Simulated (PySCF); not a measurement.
(Z)-1-bromo-1,2-difluoroprop-1-ene (C3H3BrF2), SMILES C/C(F)=C(\F)Br.

Geometry optimised at B3LYP-D3(BJ)/def2-SVP.

Level of theory: PySCF with TDDFT-ωB97X/def2-SVPD.

Vertical excitations.  State labels are in the subgroup Cs.

```tsv
state	symmetry	energy (eV)	λ (nm)	f	main pairs
S1	A"	5.59	222	0.000	HOMO→LUMO 81 %
S2	A'	6.88	180	0.044	HOMO−1→LUMO 77 %
S3	A'	7.05	176	0.479	HOMO→LUMO+1 87 %
S4	A"	7.13	174	0.004	HOMO→LUMO+2 77 %
S5	A"	7.43	167	0.000	HOMO−2→LUMO 23 %, HOMO→LUMO+7 20 %, HOMO→LUMO+4 16 %, HOMO→LUMO+6 11 %
S6	A"	7.97	156	0.005	HOMO−2→LUMO 57 %, HOMO→LUMO+4 16 %, HOMO→LUMO+7 11 %
S7	A"	8.15	152	0.000	HOMO−1→LUMO+1 98 %
S8	A"	8.38	148	0.030	HOMO→LUMO+3 56 %, HOMO→LUMO+4 11 %
S9	A'	8.81	141	0.007	HOMO→LUMO+5 93 %
S10	A'	8.93	139	0.022	HOMO−2→LUMO+1 52 %, HOMO−1→LUMO+2 17 %, HOMO−1→LUMO+3 13 %
T1	A'	4.19	296	0	HOMO→LUMO+1 88 %
T2	A"	5.07	245	0	HOMO→LUMO 77 %
T3	A'	6.12	202	0	HOMO−1→LUMO 81 %
T4	A"	6.86	181	0	HOMO−2→LUMO 25 %, HOMO→LUMO+7 24 %, HOMO→LUMO+8 9 %, HOMO→LUMO+2 7 %
```
Triplets are in the Tamm–Dancoff approximation, which puts them higher than full response would, so one can lie above its singlet here.
